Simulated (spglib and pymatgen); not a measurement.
**Y₃In₅ in Pnma**

Space group Pnma (No. 62); a = 12.7144 Å, b = 10.9728 Å, c = 6.8041 Å, α = β = γ = 90.00°

```
atom  site  symmetry       x       y       z
----  ----  --------  ------  ------  ------
Y       4c       .m.  0.0559  0.2500  0.6527
Y       8d         1  0.1435  0.5028  0.1080
In      4c       .m.  0.0026  0.2500  0.1203
In      4c       .m.  0.2493  0.2500  0.3487
In      4c       .m.  0.2123  0.7500  0.3740
In      8d         1  0.4032  0.0446  0.1242
```

Problem. Expand the sites to the full conventional cell.

Solution. 32 atoms, in fractional coordinates:

```tsv
atom	x	y	z
Y	0.0559	0.2500	0.6527
Y	0.4441	0.7500	0.1527
Y	0.5559	0.2500	0.8473
Y	0.9441	0.7500	0.3473
Y	0.1435	0.5028	0.1080
Y	0.1435	0.9972	0.1080
Y	0.3565	0.0028	0.6080
Y	0.3565	0.4972	0.6080
Y	0.6435	0.5028	0.3920
Y	0.6435	0.9972	0.3920
Y	0.8565	0.0028	0.8920
Y	0.8565	0.4972	0.8920
In	0.0026	0.2500	0.1203
In	0.4974	0.7500	0.6203
In	0.5026	0.2500	0.3797
In	0.9974	0.7500	0.8797
In	0.2493	0.2500	0.3487
In	0.2507	0.7500	0.8487
In	0.7493	0.2500	0.1513
In	0.7507	0.7500	0.6513
In	0.2123	0.7500	0.3740
In	0.2877	0.2500	0.8740
In	0.7123	0.7500	0.1260
In	0.7877	0.2500	0.6260
In	0.0968	0.5446	0.6242
In	0.0968	0.9554	0.6242
In	0.4032	0.0446	0.1242
In	0.4032	0.4554	0.1242
In	0.5968	0.5446	0.8758
In	0.5968	0.9554	0.8758
In	0.9032	0.0446	0.3758
In	0.9032	0.4554	0.3758
```

The structure is the DFT-relaxed one (GGA, GGA+U or r2SCAN) of Materials Project entry mp-1199503. By spglib and pymatgen, symprec 0.01 Å.
